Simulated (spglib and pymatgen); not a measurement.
## Co2NiS4 structure problem

Co2NiS4: cubic, a = 9.2914 Å, b = 9.2914 Å, c = 9.2914 Å, α = 90.00°, β = 90.00°, γ = 90.00°.

**Question.** Give the spacings of the planes (3 0 -1) and (113) and the angle between them.

**Answer.** d(3 0 -1) = 2.938 Å, d(113) = 2.801 Å, angle between normals 90.0°; both lie in the zone [1 -10 3].

**Question.** Give the spacings of the planes (3 3 -1) and (3 0 -2) and the angle between them.

**Answer.** d(3 3 -1) = 2.132 Å, d(3 0 -2) = 2.577 Å, angle between normals 45.6°; both lie in the zone [-2 1 -3].

**Question.** Compute d for (1 -2 1) and (321) and their interplanar angle.

**Answer.** d(1 -2 1) = 3.793 Å, d(321) = 2.483 Å, angle between normals 90.0°; both lie in the zone [-2 1 4].

Coordinates from mp-22658 of the Materials Project (computed, not measured). Analysis: spglib and pymatgen, 0.01 Å.
